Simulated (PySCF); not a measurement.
A structure optimised at PBE0-D3(BJ)/def2-SVP, used in a PySCF frequency run:

```xyz
13

Al    -1.5246     0.0365     0.0000
H     -2.3216     0.1622     1.3771
H     -2.3216     0.1622    -1.3771
C      0.4124    -0.3508     0.0000
C      1.1322     0.1111     1.2685
C      1.1322     0.1111    -1.2685
H      0.4249    -1.4633     0.0000
H      2.1806    -0.2370     1.2906
H      1.1640     1.2118     1.3393
H      0.6445    -0.2566     2.1854
H      0.6445    -0.2566    -2.1854
H      2.1806    -0.2370    -1.2906
H      1.1640     1.2118    -1.3393
```

Problem. Write its SMILES, formula and point group.

Solution. C[CH](C)[AlH2], C₃H₉Al, Cs

Problem. What are its rotational constants (standard atomic weights)?

Solution. 7.6220, 3.9918, 2.8320 GHz
